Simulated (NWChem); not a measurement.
Two isomers of C3H5FO, each optimised at PBE0/def2-SVP with NWChem. Flexible species stand in one conformer each, which need not be the lowest. 

A: C[C@@H](C=O)F
B: FC1COC1

### Question
Which is lower in energy, by how much, and how do their other properties compare?

### Answer
A is lower by 20.1 kcal/mol in electronic energy; with zero-point energies, B − A = 21.9 kcal/mol.
```tsv
	A	B
highest occupied level (eV)	-7.65	-7.45
orbital gap (eV)	6.63	9.25
dipole (D)	1.25	1.27
highest harmonic frequency (cm⁻¹)	3190	3121
zero-point energy (kcal/mol)	48.3	50.1
```
